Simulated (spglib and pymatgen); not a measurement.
Simulated powder pattern, Co Kα, λ = 1.79026 Å (kinematic, ideal powder, no thermal factors, no anomalous dispersion; the 14 strongest lines at most, above 1 %, up to 2θ = 90°):

| 2θ (°) | I/Imax (%) |
|---|---|
| 31.64 | 100 |
| 39.73 | 57 |
| 45.35 | 8.4 |
| 45.99 | 19 |
| 51.07 | 5.9 |
| 61.85 | 65 |
| 66.08 | 18 |
| 68.06 | 11 |
| 75.12 | 9.6 |
| 76.99 | 14 |
| 79.95 | 24 |
| 84.25 | 1.3 |
| 85.62 | 3.4 |
| 89.88 | 1.6 |

**Question.** Pick the candidate that matches the pattern.
A) HgF2, Fm-3m (No. 225), a = b = c = 5.5564 Å, α = β = γ = 90.00°
B) CoF2, P4₂/mnm (No. 136), a = b = 4.6435 Å, c = 3.1992 Å, α = β = γ = 90.00°
C) BaF2, Fm-3m (No. 225), a = b = c = 6.2257 Å, α = β = γ = 90.00°
D) CoGe, P2₁3 (No. 198), a = b = c = 4.5795 Å, α = β = γ = 90.00°

**Answer.** B, CoF2, P4₂/mnm (No. 136), a = b = 4.6435 Å, c = 3.1992 Å, α = β = γ = 90.00°

Other candidates: CoGe, DFT-relaxed, Materials Project mp-10692; HgF2, DFT-relaxed, Materials Project mp-8177; BaF2, DFT-relaxed, Materials Project mp-1029.

The structure is the DFT-relaxed one (GGA, GGA+U or r2SCAN) of Materials Project entry mp-555908. Analysis: spglib and pymatgen, 0.01 Å.
